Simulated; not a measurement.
Cost against accuracy: kpoints.mp_grid.grid for Tl5Se2I (I4/mcm, 16 atoms in the cell)

Cell: a = 9.4379 Å, b = 9.4379 Å, c = 9.4379 Å, α = 123.61°, β = 123.61°, γ = 83.85°.

Method of the run: PBEsol, default PAW files made with PBE (plane waves).

Base settings: basis.ecutwfc = 420 eV; kpoints.mp_grid.grid = 3 3 3; hamiltonian.xc = pbesol; hamiltonian.pseudopotentials = {kind: paw} (the program's default PAW files); scf.occupations.method = fixed.

Misses are taken against the tightest run, 8 8 8, which need not be fully converged itself. The energy is the free energy per atom.

The count of work is k-points × plane waves × bands × iterations; it is no time, and leaves out set-up, grids and terms that scale otherwise. Core times come from one kind of shared machine and are given to one figure; runs under 30 s give none.

The starting cell comes from a database of computed structures (which also holds hypothetical and non-ambient phases and stackings), without a prior relaxation at this level. Its lattice was rescaled by a random factor within 2.5 % of one. The program's pressure includes its estimate of the finite-basis (Pulay) stress.

| kpoints.mp_grid.grid | energy less reference (meV/atom) | pressure less reference (GPa) | largest difference in the force on any atom (eV/Å) | count of work / reference | core time / reference (rough) |
|---|---|---|---|---|---|
| 1 1 1 | 264.69 | 2.51 | 0.480 | 0.019 | – |
| 2 2 2 | 2.49 | 0.08 | 0.023 | 0.068 | – |
| 3 3 3 | 0.22 | 0.01 | 0.001 | 0.10 | 0.1 |
| 4 4 4 | 0.06 | 0.00 | 0.001 | 0.25 | 0.2 |
| 5 5 5 | 0.00 | 0.00 | 0.000 | 0.35 | 0.3 |
| 6 6 6 | 0.00 | 0.00 | 0.000 | 0.58 | 0.5 |
| 7 7 7 | 0.00 | 0.00 | 0.000 | 0.68 | 0.7 |
| 8 8 8 | 0.00 | 0.00 | 0.000 | 1.0 | 1 |

Coarsest setting among those run that, with all tighter ones, holds the energy within 20 meV/atom of the reference: 2 2 2, off by 2.5 meV/atom; it needs 0.068 of the reference's count of work.

Coarsest setting among those run that, with all tighter ones, holds the energy within 2 meV/atom of the reference: 3 3 3, off by 0.22 meV/atom; it needs 0.10 of the reference's count of work and about 0.1 of the reference's time.

The step from 1 1 1 to 2 2 2: it takes the miss in the energy from 260 to 2.5 meV/atom, for 3.5 times the count of work.

Left out of this page: 2 runs of the series stopped by limits of time or memory.

Keys are those of the program.
